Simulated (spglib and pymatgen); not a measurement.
```yaml
crystal:
  lattice:
    - [6.94926, -3.95431, 0.00000]
    - [6.94926, 3.95431, 0.00000]
    - [-6.25286, 0.00000, 7.68852]
  atoms:
    - { symbol: Cs, position: [0.60545, 0.39455, 0.25000] }
    - { symbol: Cs, position: [0.39455, 0.60545, 0.75000] }
    - { symbol: S, position: [0.98280, 0.67154, 0.27553] }
    - { symbol: S, position: [0.01720, 0.32846, 0.72447] }
    - { symbol: S, position: [0.32846, 0.01720, 0.22447] }
    - { symbol: S, position: [0.67154, 0.98280, 0.77553] }
    - { symbol: O, position: [0.20754, 0.63184, 0.34903] }
    - { symbol: O, position: [0.79246, 0.36816, 0.65097] }
    - { symbol: O, position: [0.36816, 0.79246, 0.15097] }
    - { symbol: O, position: [0.63184, 0.20754, 0.84903] }
    - { symbol: O, position: [0.90080, 0.66068, 0.36919] }
    - { symbol: O, position: [0.09920, 0.33932, 0.63081] }
    - { symbol: O, position: [0.33932, 0.09920, 0.13081] }
    - { symbol: O, position: [0.66068, 0.90080, 0.86919] }
    - { symbol: O, position: [0.89034, 0.56488, 0.08728] }
    - { symbol: O, position: [0.10966, 0.43512, 0.91272] }
    - { symbol: O, position: [0.43512, 0.10966, 0.41272] }
    - { symbol: O, position: [0.56488, 0.89034, 0.58728] }
    - { symbol: F, position: [0.88911, 0.91585, 0.30171] }
    - { symbol: F, position: [0.11089, 0.08415, 0.69829] }
    - { symbol: F, position: [0.08415, 0.11089, 0.19829] }
    - { symbol: F, position: [0.91585, 0.88911, 0.80171] }
```

Question: Give the reciprocal lattice vectors (with 2π) and the volume of the Brillouin zone.

Answer: rows in 1/Å:
```
 0.4521  -0.7945   0.3677
 0.4521   0.7945   0.3677
 0.0000   0.0000   0.8172
```

Zone volume 0.5870 Å⁻³.

Question: Reduce the Γ-centred 8×8×6 Monkhorst–Pack mesh by symmetry and time reversal: how many points are left?

Answer: 114 of 384.

The structure is the DFT-relaxed one (GGA, GGA+U or r2SCAN) of Materials Project entry mp-1191332. Worked out with spglib and pymatgen to 0.01 Å.
